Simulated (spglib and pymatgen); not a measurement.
## KNdPdO3: one structure

Input:

```
KNdPdO3
1.0
    6.68312    -1.98748     0.00000
    6.68312     1.98748     0.00000
   -1.95143     0.00000     7.31834
K Nd Pd O
2 2 2 6
Cartesian
  7.50125   0.00000   4.13501
  3.91356   0.00000   3.18333
  2.88649   0.00000   6.74385
  8.52832   0.00000   0.57449
 12.83141   0.00000   1.66587
 -1.41661   0.00000   5.65247
  9.92076   0.00000   5.28260
  1.49405   0.00000   2.03574
  6.22647   0.00000   1.37870
  5.18834   0.00000   5.93964
  0.56802   0.00000   6.34669
 10.84678   0.00000   0.97166
```

Find the space group, the conventional cell and the occupied Wyckoff positions.

Monoclinic, point group 2/m, Pearson symbol mS24; the primitive cell holds 12 atoms. Sites, in one of the equivalent choices of origin:

Space group C2/m (No. 12); a = 13.366 Å, b = 3.975 Å, c = 7.574 Å, α = 90.00°, β = 104.93°, γ = 90.00°

```csv
atom,site,symmetry,x,y,z
K,4i,m,0.3563,0.0000,0.4350
Nd,4i,m,0.1495,0.5000,0.0785
Pd,4i,m,0.0068,0.0000,0.7724
O,4i,m,0.1524,0.0000,0.2782
O,4i,m,0.4933,0.0000,0.1884
O,4i,m,0.3309,0.5000,0.1328
```

The structure is the DFT-relaxed one (GGA, GGA+U or r2SCAN) of Materials Project entry mp-558831. (spglib and pymatgen; tolerance 0.01 Å.)
